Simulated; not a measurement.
# Lattice dynamics of Ga2Ag (built on the sites of a database entry of Al2Cu), part 2 of 3

How does Ga2Ag (built on the sites of a database entry of Al2Cu) vibrate, and is this structure a minimum?

DFT PBEsol, scalar-relativistic, plane waves, PAW.

So far: Set-up; Relaxation. The relaxed cell has a = 3.781, c = 4.000 Å (conventional setting).

The structure was built from a prototype and need not be the compound's stable phase.

**3. Relaxing to small forces for the phonons**

Phonons need a cell at rest on their own settings, so the relaxation is repeated with tight tolerances on forces and stress on the k mesh and occupations of the first response run.

File input.yaml:

```yaml
crystal:
  lattice:
    - [3.7806192029, 0.0, 0.0]
    - [0.0, 3.7806192029, 0.0]
    - [0.0, 0.0, 4.0001849007]
  atoms:
    - { symbol: Ga, position: [0.5, 0.0, 0.5] }
    - { symbol: Ga, position: [0.0, 0.5, 0.5] }
    - { symbol: Ag, position: [0.0, 0.0, 0.0] }
kpoints:
  mp_grid: { grid: [12, 12, 16] }
hamiltonian:
  xc: pbesol
scf:
  occupations: { method: methfessel_paxton, width: 0.2 }
output:
  forces: true
  stress: true
  eigenvalues: true
  write_density: true
  write_potential: true
  elf: true
  volumetric_format: npy
relax:
  adjacent_minimum: "off"
  f_tol: 0.001
  max_steps: 60
  cell: { stress_tol: 0.01 }
```

Launch:

```sh
> dft run input.yaml --threads 8 --pin off --max-ram 14336MiB --backend cpu --events-out ev --progress --plain --runs-dir out
```

Numbers of over 12 decimals in the logs are rounded to 6 here.

Log:

```text
[...]
Crystal: 3 atoms, lattice volume = 57.175 Å³
Basis set: ecut = 420 eV, 1101 PW (Γ), exchange–correlation on 54×54×54 points (8 copies of the dense FFT grid, shifted against one another)
Bands: 27, of which v1, the nominal top of the filled ones, is band 23 counted from 1 (22 counted from 0)
Symmetry: 16 space group operations
[...]
k-points: 252 of 2304
[...]
k-point 251: bands = [... 19 lower, 7.2461, 8.5006, 9.4229, 9.4229, 10.5268, 10.5268, 12.0619, 15.8237]
--- Relaxed structure (5 steps of the walk, 5 accepted, 1 SCFs on fresh bases) ---
[...]
cell:  # Å, volume = 56.9382 Å³
    - [3.747211, 0, 0.0]
    - [0, 3.747211, 0.0]
    - [0.0, 0.0, 4.054971]
  atoms:
    - { symbol: Ga, position: [0.500000, 0, 0.5] }
    - { symbol: Ga, position: [0, 0.500000, 0.5] }
    - { symbol: Ag, position: [0, 0, 0.0] }
[key lines of the parts left out:]
SCF converged after 7 iterations
Free energy (F): -15008.275818 eV
Fermi energy:    11.227465 eV
P = ⅓ Tr σ = 0.0094 GPa (0.094 kbar)
```

It took 12 s on 8 threads of Intel Xeon Platinum 8488C (Sapphire Rapids), shared host; peak memory 0.73 GiB.

The steps of the relaxation:

| step | energy less that of the first step (eV) | largest force component (eV/Å) | pressure (GPa) | volume (Å³) |
| --- | --- | --- | --- | --- |
| 1 | 0.0000 | 0.0000 | -0.15 | 57.17 |
| 2 | -0.0020 | 0.0000 | -0.10 | 57.08 |
| 3 | -0.0029 | 0.0000 | 0.06 | 56.88 |
| 4 | -0.0030 | 0.0000 | -0.01 | 56.95 |
| 5 | -0.0031 | 0.0000 | 0.01 | 56.94 |
| 6* | -0.0030 | 0.0000 | 0.01 | 56.94 |

Relaxation steps marked * repeat the geometry before them on a plane-wave basis chosen anew for their cell, so energy and pressure can jump there.

The run keeps the 16 symmetry operations that it works with, so distortions that break them were not tested.

| conventional cell, symmetrised | before | after | change |
| --- | --- | --- | --- |
| a (Å) | 3.781 | 3.747 | -0.9 % |
| b (Å) | 3.781 | 3.747 | -0.9 % |
| c (Å) | 4.000 | 4.055 | +1.4 % |
| volume (Å³/atom) | 19.06 | 18.98 | -0.4 % |

The relaxed structure:

```xyz
3
Lattice="3.7472 0.0000 0.0000 0.0000 3.7472 0.0000 0.0000 0.0000 4.0550" Properties=species:S:1:pos:R:3 pbc="T T T"
Ga    1.8736    0.0000    2.0275
Ga    0.0000    1.8736    2.0275
Ag    0.0000    0.0000    0.0000
```

This step gave:

| Quantity | Value |
| --- | --- |
| pressure | 0.009364 GPa |
| volume per atom | 18.98 Å³ |

ELF in the ac plane at fractional y = 0.000, with atoms of Ga and Ag within 0.2 Å of it. It is the smooth field of the valence electrons, not physical close to the nuclei.

Values, 15 rows by 14 columns, each cell a mean:
```
0.77 0.68 0.54 0.35 0.23 0.19 0.19 0.19 0.19 0.20 0.24 0.41 0.57 0.71
0.62 0.56 0.44 0.28 0.22 0.23 0.26 0.27 0.25 0.22 0.22 0.33 0.47 0.58
0.43 0.38 0.29 0.23 0.25 0.30 0.32 0.33 0.32 0.29 0.24 0.24 0.31 0.40
0.24 0.22 0.21 0.26 0.30 0.30 0.29 0.29 0.30 0.31 0.30 0.24 0.21 0.23
0.19 0.20 0.24 0.30 0.30 0.28 0.25 0.23 0.26 0.29 0.30 0.29 0.23 0.19
0.17 0.20 0.27 0.29 0.28 0.20 0.10 0.09 0.12 0.23 0.28 0.30 0.25 0.19
0.14 0.19 0.27 0.28 0.25 0.13 0.07 0.14 0.05 0.17 0.27 0.28 0.25 0.18
0.14 0.19 0.27 0.28 0.25 0.12 0.08 0.21 0.05 0.16 0.27 0.27 0.25 0.18
0.16 0.20 0.27 0.29 0.27 0.18 0.08 0.05 0.10 0.21 0.28 0.29 0.25 0.19
0.18 0.20 0.26 0.30 0.29 0.26 0.20 0.17 0.22 0.27 0.29 0.30 0.24 0.19
0.22 0.21 0.21 0.27 0.30 0.30 0.29 0.29 0.29 0.30 0.30 0.25 0.21 0.21
0.37 0.32 0.25 0.23 0.27 0.31 0.32 0.32 0.32 0.30 0.26 0.22 0.27 0.34
0.57 0.51 0.39 0.26 0.22 0.25 0.28 0.29 0.28 0.24 0.22 0.30 0.43 0.53
0.74 0.66 0.52 0.34 0.22 0.20 0.20 0.21 0.20 0.20 0.24 0.40 0.56 0.68
0.84 0.74 0.57 0.38 0.23 0.19 0.17 0.17 0.17 0.19 0.26 0.45 0.61 0.77
```
Columns run along a (3.7 Å), rows up along c (4.1 Å). Atoms in or near the plane, at fractional coordinates: Ga at (0.50, 0.50), Ag at (0.00, 0.00).

Valence density in the ac plane at fractional y = 0.000, with atoms of Ga and Ag within 0.2 Å of it. It is the smooth field of the valence electrons, not physical close to the nuclei.

Values in e/Å³, 15 rows by 14 columns, each cell a mean:
```
16 12  6  1  0  0  0  0  0  0  0  2  7 13
 9  6  3  1  0  0  0  0  0  0  0  1  4  7
 3  2  1  0  0  0  0  0  0  0  0  1  1  2
 1  0  0  0  0  0  0  0  0  0  0  0  0  1
 0  0  0  0  0  1  1  1  1  0  0  0  0  0
 0  0  0  0  1  2  6  9  4  1  0  0  0  0
 0  0  0  0  1  4 21 32 14  2  1  0  0  0
 0  0  0  0  1  5 25 39 17  3  1  0  0  0
 0  0  0  0  1  2  8 13  6  1  1  0  0  0
 0  0  0  0  0  1  2  2  1  1  0  0  0  0
 0  0  0  0  0  0  0  0  0  0  0  0  0  0
 2  1  1  0  0  0  0  0  0  0  0  0  1  1
 6  5  2  1  0  0  0  0  0  0  0  1  3  5
14 11  5  1  0  0  0  0  0  0  0  2  6 12
20 15  7  2  0  0  0  0  0  0  1  3  9 16
```
Columns run along a (3.7 Å), rows up along c (4.1 Å). Atoms in or near the plane, at fractional coordinates: Ga at (0.50, 0.50), Ag at (0.00, 0.00).

Electrostatic potential energy in the ac plane at fractional y = 0.000, with atoms of Ga and Ag within 0.2 Å of it. With pseudopotentials it is smooth inside the atoms' cores, unlike the true potential.

Ten even steps from '_' (-30 eV) to '@' (14 eV), each cell a mean:
```
____::++%%@@@@@@@@@@%%==..__
__..--**%%@@@@@@@@@@%%++--..
--==**%%@@@@@@@@@@@@@@##++==
##%%%%@@%%%%######%%@@@@%%##
@@@@@@@@%%**++==++**%%@@@@@@
@@@@@@%%**==========**%%@@@@
@@@@@@##++==========++%%@@@@
@@@@@@##++==========++%%@@@@
@@@@@@%%++==========**%%@@@@
@@@@@@%%##++======++##@@@@@@
%%%%%%@@%%%%##**##%%%%@@%%%%
++++##%%@@@@%%%%@@@@@@%%**++
..::==##@@@@@@@@@@@@%%**--::
____::++%%@@@@@@@@@@%%==..__
____..++%%@@@@@@@@@@##--..__
```
Columns run along a (3.7 Å; values clipped at the 3rd and 97th percentile), rows up along c (4.1 Å). Atoms in or near the plane, at fractional coordinates: Ga at (0.50, 0.50), Ag at (0.00, 0.00).

The forces vanish by symmetry and the pressure is 0.009 GPa, within the tolerances set. The cell now holds 18.98 Å³/atom.

**4. Zone-centre response**

The zone centre comes first: it holds the modes that light can see, as far as symmetry allows. No field response is asked, since the mesh shows no gap.

input.yaml, the sections that differ from step 3:

```yaml
crystal:
  lattice:
    - [3.7472114224, 0.0, 0.0]
    - [0.0, 3.7472114224, 0.0]
    - [0.0, 0.0, 4.0549705113]
  atoms:
    - { symbol: Ga, position: [0.5, 0.0, 0.5] }
    - { symbol: Ga, position: [0.0, 0.5, 0.5] }
    - { symbol: Ag, position: [0.0, 0.0, 0.0] }
output:
  eigenvalues: true
phonons:
  method: dfpt
# kpoints, hamiltonian, scf: as in step 3
# relax: removed
```

Log:

```text
zone centre: on kpoints.mp_grid the ground state, and the responses unless they are solved on pairs of k-points, stand on 441 of the mesh's 2304 k-points, reduced under 8 symmetry operations, with k and −k counted as one. Each operation leaves every solved displacement unchanged or reverses it
[...]
Crystal: 3 atoms, lattice volume = 56.938 Å³
Basis set: ecut = 420 eV, 1101 PW (Γ), exchange–correlation on 54×54×60 points (8 copies of the dense FFT grid, shifted against one another)
Bands: 27, of which v1, the nominal top of the filled ones, is band 23 counted from 1 (22 counted from 0)
Symmetry: 16 space group operations
k-points: 441 of 2304 (irreducible under 8 space group operations)
[...]
SCF iter   1: F=—  HF=-15008.280644 eV  |F-HF|=—  |Δ(HF+E_count)|=         —  Δρ=5.87e-3  dr2=1.92e-2  ethr=1.77e-3  ⟨swp⟩=4.6  Hψ=41604  notcnv=0
[...]
SCF iter   8: F=-15008.275818 eV  HF=-15008.275818 eV  |F-HF|=0.00e0  |Δ(HF+E_count)|=  5.46e-11  S|Δr|=    0.00e0  Δρ=2.38e-8  dr2=3.12e-13  ethr=1.00e-12  ⟨swp⟩=6.6  Hψ=56317  notcnv=0
SCF 1 converged in 8 iterations: F = -15008.275818 eV  dr2 = 3.12e-13
[...]
DFPT response loops at Γ: preconditioner auto → Kerker (q_TF=auto, 2.623 Å⁻¹) (partly filled bands, converged f_vac=0.037); β = 1.00, the filter's whole step (`scf.mixing.beta` (0.50) is not read by the response loops under this deck's `scf.mixing.preconditioner`; to damp them name `kerker` or `kerker_dos`, under which they read `scf.mixing.beta`, and type it under 1.00, their step now; both keys bind the ground state too); Broyden in place of MSR1
SCF converged after 8 iterations
[...]
Free energy (F): -15008.275818 eV
[...]
Internal energy: -15008.278035 eV  (E = F + TS)
E sigma→0 (E₀):  -15008.276372 eV
Entropy (-TS):   0.002217 eV (0.739 meV/atom)
Fermi energy:    11.227465 eV
Step filling:    the computed levels leave a gap of 0.0000 eV = 0.0 smearing widths at the electron count; against every level under it full and every level over it empty, smearing changes F+E_penalty+E_count by +1.269 meV and its σ→0 estimate by +0.715 meV
[...]
--- Band table (eV; the first three rows and the last of 441) ---
  k-point 0: bands = [... 19 lower, 6.7668, 10.3687, 10.9659, 10.9659, 12.7559, 13.4756, 16.8128, 18.3384]
  k-point 1: bands = [... 19 lower, 6.7668, 10.0306, 11.0292, 11.0292, 12.7404, 13.8577, 16.8455, 18.2830]
  k-point 2: bands = [... 19 lower, 6.7668, 9.3065, 11.2110, 11.2110, 12.6957, 14.6856, 16.9732, 18.1353]
  k-point 440: bands = [... 19 lower, 7.2461, 8.5006, 9.4229, 9.4229, 10.5268, 10.5268, 12.0619, 15.8237]
--- Phonons (Γ-DFPT): 5 representative perturbations + reference, on 441 of 2304 k-points (Σ response iterations 15) ---
  k mesh reduced under 8 symmetry operations, with k and −k counted as one. Each operation leaves every solved displacement unchanged or reverses it
  ASR residual: 7.959e-5 → 0.000e0 eV/Å²; symmetrization residual: 1.659e-5 eV/Å²
  ASR residual per site (eV/Å²): 1.32e-5 1.32e-5 7.96e-5
  Γ frequencies (cm⁻¹): 0.00 0.00 0.00 76.26 76.26 77.34 163.79 195.58 195.58
  non-analytic LO–TO correction: not included (Born effective charges unavailable; polar crystals: no LO–TO splitting at Γ)
```

The job ended after 35 s (8 threads; peak memory 2.2 GiB).

This step gave:

```
sum-rule residual before enforcement                    : 7.96e-5 eV/Å²
point group                                             : 4/mmm
highest optical mode at the zone centre (no LO-TO term) : 195.6 cm⁻¹
lowest optical zone-centre mode                         : 76.26 cm⁻¹
```

Patterns of degenerate modes are one choice out of their space. Modes at Γ, with each element's share of the kinetic energy:

| mode | frequency (cm⁻¹) | symmetry | Ga % | Ag % |
| --- | --- | --- | --- | --- |
| 1 | 0.0 | acoustic | 56 | 44 |
| 2 | 0.0 | acoustic | 56 | 44 |
| 3 | 0.0 | acoustic | 56 | 44 |
| 4 | 76.3 | Eu | 48 | 52 |
| 5 | 76.3 | Eu | 48 | 52 |
| 6 | 77.3 | B2u | 100 | 0 |
| 7 | 163.8 | A2u | 44 | 56 |
| 8 | 195.6 | Eu | 95 | 5 |
| 9 | 195.6 | Eu | 95 | 5 |

Displacements in mode 4 (76.3 cm⁻¹), the largest set to 1:
```
Ga1  0.37 -1.00  0.00
Ga2  0.97 -0.38  0.00
Ag3 -0.86  0.89  0.00
```

Displacements in mode 9 (195.6 cm⁻¹), the largest set to 1:
```
Ga1  0.00 -0.67  0.00
Ga2  0.00  1.00  0.00
Ag3  0.00 -0.21  0.00
```

Before it was imposed, the acoustic sum rule was missed by 8.0e-5 eV/Å². Small misses are needed for a sound result but don't prove that mesh and cutoff are converged. The lowest optical mode is real, 76.3 cm⁻¹.

[end of part 2 of 3]

[Logs are printed without paths, hosts, clocks, repeated set-up lines and the standing remarks that a program may print on its own settings, such as how far it seeks lower states.]

[Hosts, paths, dates, database ids (printed as entryN), source tags and the programs' standing remarks are cut or masked in the printed files.]
